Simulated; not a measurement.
Z-matrix (Å, degrees):
```
C
H 1 1.0940
H 1 1.0979 2 106.55
O 1 1.4136 2 106.62 3 -119.62
H 4 0.9637 1 108.98 2 166.02
C 1 1.5105 2 108.69 3 117.23
N 6 1.2622 1 126.76 2 114.30
H 7 1.0247 6 109.88 1 -1.05
H 6 1.0939 7 118.43 8 178.73
```
Charge 0, spin multiplicity 1.

Level of theory: frozen-core CCSD(T)/cc-pVTZ // B3LYP-D3(BJ)/def2-TZVP run with an electronic-structure code.

```
Quantity                        Value
----------------------  -------------
HF energy               -208.00625 Ha
MP2 correlation energy    -0.77694 Ha
```

### Question
Estimate the CCSD correlation energy, the (T) correction, the total energy and the T1 diagnostic.

### Answer

```yaml
CCSD correlation energy: -0.80158 Ha
"(T) correction": -0.03325 Ha
CCSD(T) total energy: -208.84108 Ha
T1 diagnostic: 0.012
```
